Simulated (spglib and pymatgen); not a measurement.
```yaml
crystal:
  lattice:
    - [6.99089, 0.00000, 0.00000]
    - [0.00000, 9.54657, 0.00000]
    - [0.00000, 0.00000, 6.33467]
  atoms:
    - { symbol: Y, position: [0.32587, 0.06908, 0.17863] }
    - { symbol: Y, position: [0.17413, 0.93092, 0.67863] }
    - { symbol: Y, position: [0.32587, 0.43092, 0.17863] }
    - { symbol: Y, position: [0.17413, 0.56908, 0.67863] }
    - { symbol: Y, position: [0.82587, 0.43092, 0.32137] }
    - { symbol: Y, position: [0.67413, 0.56908, 0.82137] }
    - { symbol: Y, position: [0.82587, 0.06908, 0.32137] }
    - { symbol: Y, position: [0.67413, 0.93092, 0.82137] }
    - { symbol: Y, position: [0.45528, 0.25000, 0.64047] }
    - { symbol: Y, position: [0.04472, 0.75000, 0.14047] }
    - { symbol: Y, position: [0.95528, 0.25000, 0.85953] }
    - { symbol: Y, position: [0.54472, 0.75000, 0.35953] }
    - { symbol: Co, position: [0.11278, 0.25000, 0.45549] }
    - { symbol: Co, position: [0.38722, 0.75000, 0.95549] }
    - { symbol: Co, position: [0.61278, 0.25000, 0.04451] }
    - { symbol: Co, position: [0.88722, 0.75000, 0.54451] }
```

Convert this structure to an XYZ file.


```xyz
16
Lattice="6.9909 0.0000 0.0000 0.0000 9.5466 0.0000 0.0000 0.0000 6.3347" Properties=species:S:1:pos:R:3 pbc="T T T"
Y      2.2781     0.6595     1.1315
Y      1.2173     8.8871     4.2989
Y      2.2781     4.1138     1.1315
Y      1.2173     5.4328     4.2989
Y      5.7736     4.1138     2.0358
Y      4.7128     5.4328     5.2031
Y      5.7736     0.6595     2.0358
Y      4.7128     8.8871     5.2031
Y      3.1828     2.3866     4.0571
Y      0.3126     7.1599     0.8898
Y      6.6783     2.3866     5.4449
Y      3.8081     7.1599     2.2775
Co     0.7884     2.3866     2.8854
Co     2.7070     7.1599     6.0527
Co     4.2839     2.3866     0.2819
Co     6.2025     7.1599     3.4493
```

The structure is the DFT-relaxed one (GGA, GGA+U or r2SCAN) of Materials Project entry mp-1105598. By spglib and pymatgen, symprec 0.01 Å.
